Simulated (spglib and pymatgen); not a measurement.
Simulated powder pattern, Fe Kα, λ = 1.93735 Å (kinematic, ideal powder, no thermal factors, no anomalous dispersion; the 14 strongest lines at most, above 1 %, up to 2θ = 90°):

| 2θ (°) | I/Imax (%) |
|---|---|
| 15.64 | 100 |
| 20.06 | 33 |
| 22.73 | 32 |
| 29.96 | 21 |
| 33.57 | 34 |
| 33.78 | 82 |
| 34.52 | 30 |
| 40.77 | 56 |
| 41.31 | 40 |
| 43.20 | 27 |
| 45.39 | 25 |
| 45.62 | 20 |
| 49.66 | 23 |
| 50.19 | 26 |

Pick the candidate that matches the pattern.
A. KIn(GeO3)2, C2/c (No. 15), a = 10.5177 Å, b = 9.6482 Å, c = 5.7238 Å, α = γ = 90.00°, β = 105.26°
B. K2Cu3Ge5O14, P-1 (No. 2), a = 6.3539 Å, b = 7.2825 Å, c = 7.9765 Å, α = 80.93°, β = 70.90°, γ = 79.37°
C. Dy2Cu(GeO3)4, P-1 (No. 2), a = 4.9873 Å, b = 7.2837 Å, c = 8.0087 Å, α = 66.35°, β = 87.01°, γ = 77.02°
D. Tb2Cu(GeO3)4, P-1 (No. 2), a = 4.9911 Å, b = 7.3160 Å, c = 8.0441 Å, α = 66.27°, β = 86.84°, γ = 76.79°

B, K2Cu3Ge5O14, P-1 (No. 2), a = 6.3539 Å, b = 7.2825 Å, c = 7.9765 Å, α = 80.93°, β = 70.90°, γ = 79.37°

Other candidates: Dy2Cu(GeO3)4, DFT-relaxed, Materials Project mp-22196; Tb2Cu(GeO3)4, DFT-relaxed, Materials Project mp-10966; KIn(GeO3)2, DFT-relaxed, Materials Project mp-8709.

Coordinates from mp-556755 of the Materials Project (computed, not measured). By spglib and pymatgen, symprec 0.01 Å.
